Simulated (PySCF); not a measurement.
Gas-phase reaction: ZrCl₃OH + HOCl = ZrCl₄.H₂O + O

Computed with PySCF and rigid-rotor harmonic-oscillator thermochemistry at 1 bar. † marks an energy on the PBE0/def2-TZVP geometry and frequencies; other levels use their own. MP2 and CCSD(T) freeze the core. Open shells (unrestricted): O (multiplicity 3, electronic degeneracy 9); the rest are closed-shell singlets. Spin-orbit splitting is ignored; it lowers the true energy and changes the entropy of O. B3LYP is the form with VWN-RPA correlation. Zr: scalar-relativistic def2 core potential, no spin-orbit coupling. Adducts (ZrCl₄.H₂O) have no counterpoise correction, and HF, PBE, BLYP, B3LYP and PBE0 lack dispersion. ZrCl₃OH, ZrCl₄.H₂O: computed as isolated molecules; such fragments, hydroxides, amides, oligomers or adducts are transient or little studied in the gas. MP2 isn't extrapolated to the basis-set limit; its ΔH°(298 K) is 108.3 kJ in def2-SVP and 155.4 kJ in def2-TZVPP. CCSD(T) isn't extrapolated to the basis-set limit. The harmonic model lacks anharmonicity and excited electronic states, which grow with temperature; levels with a mode under 35 cm⁻¹ are left out. Soft modes under 120 cm⁻¹ make the harmonic entropy rough for ZrCl₃OH, ZrCl₄.H₂O.

| level | ΔE electronic, kJ | ΔH°(298 K), kJ | ΔS°(298 K), J/K | ΔG°(2000 K), kJ |
|---|---|---|---|---|
| B3LYP/def2-TZVP† | 171 | 174 | -15 | 177 |
| BLYP/def2-TZVP† | 206 | 209 | -15 | 211 |
| CCSD(T)/def2-SVP† | 87 | 90 | -15 | 92 |
| HF/def2-TZVP† | -63 | -60 | -15 | -58 |
| M06-2X/def2-TZVP† | 148 | 151 | -15 | 154 |
| MP2/def2-SVP† | 105 | 108 | -15 | 111 |
| MP2/def2-TZVPP† | 152 | 155 | -15 | 158 |
| PBE0/def2-QZVP† | 162 | 165 | -15 | 168 |
| PBE0/def2-TZVP | 159 | 162 | -15 | 164 |
| r2SCAN/def2-TZVP† | 156 | 158 | -15 | 161 |
ΔH° is lowest at HF/def2-TZVP† and highest at BLYP/def2-TZVP†. No reference value is set beside these.
